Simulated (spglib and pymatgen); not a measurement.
```
Li2RuF6
1.0
    4.57956     0.00000     0.00000
    0.00000     4.57956     0.00000
    0.00000     0.00000     9.09365
Li Ru F
4 2 12
Direct
  0.00000   0.00000   0.16843
  0.00000   0.00000   0.83157
  0.50000   0.50000   0.66843
  0.50000   0.50000   0.33157
  0.50000   0.50000   0.00000
  0.00000   0.00000   0.50000
  0.79287   0.79287   0.00000
  0.20713   0.20713   0.00000
  0.70713   0.29287   0.50000
  0.29287   0.70713   0.50000
  0.30303   0.69697   0.16208
  0.69697   0.30303   0.83792
  0.80303   0.80303   0.66208
  0.19697   0.19697   0.33792
  0.69697   0.30303   0.16208
  0.30303   0.69697   0.83792
  0.19697   0.19697   0.66208
  0.80303   0.80303   0.33792
```

**Question.** Give the reciprocal lattice vectors (with 2π) and the volume of the Brillouin zone.

**Answer.** rows in 1/Å:
```
1.3720  0.0000  0.0000
0.0000  1.3720  0.0000
0.0000  0.0000  0.6909
```

Zone volume 1.301 Å⁻³.

**Question.** How many irreducible k-points remain of a Γ-centred 10×10×6 mesh, with time reversal?

**Answer.** 84 of 600.

Structure: Materials Project mp-976955, relaxed with DFT. (spglib and pymatgen; tolerance 0.01 Å.)
